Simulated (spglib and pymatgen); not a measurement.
This cell was written in a non-standard basis with a shifted origin.

```cif
data_As2Mn2Sr
_chemical_formula_sum 'As2 Mn2 Sr1'
_space_group_name_H-M_alt 'P 1'
_space_group_IT_number 1
_cell_length_a 8.40597
_cell_length_b 4.07631
_cell_length_c 8.40597
_cell_angle_alpha 75.968
_cell_angle_beta 49.664
_cell_angle_gamma 119.008
loop_
_space_group_symop_operation_xyz
  'x, y, z'
loop_
_atom_site_label
_atom_site_type_symbol
_atom_site_fract_x
_atom_site_fract_y
_atom_site_fract_z
_atom_site_occupancy
As1 As 0.51667 0.40660 0.29121 1
As2 As 0.28593 0.84252 0.95788 1
Mn1 Mn 0.84695 0.73688 0.29121 1
Mn2 Mn 0.95565 0.51224 0.95788 1
Sr1 Sr 0.90130 0.12456 0.62455 1
```

Task: Reduce this cell to its standard setting and name the space group.

Result: Trigonal, point group -3m, Pearson symbol hP5; the primitive cell holds 5 atoms. Sites, in one of the equivalent choices of origin:

Space group P-3m1 (No. 164); a = b = 4.076 Å, c = 7.351 Å, α = β = 90.00°, γ = 120.00°

```csv
atom,site,symmetry,x,y,z
Sr,1a,-3m.,0.0000,0.0000,0.0000
Mn,2d,3m.,0.6667,0.3333,0.3877
As,2d,3m.,0.3333,0.6667,0.2820
```

Structure: Materials Project mp-4343, relaxed with DFT. (spglib and pymatgen; tolerance 0.01 Å.)
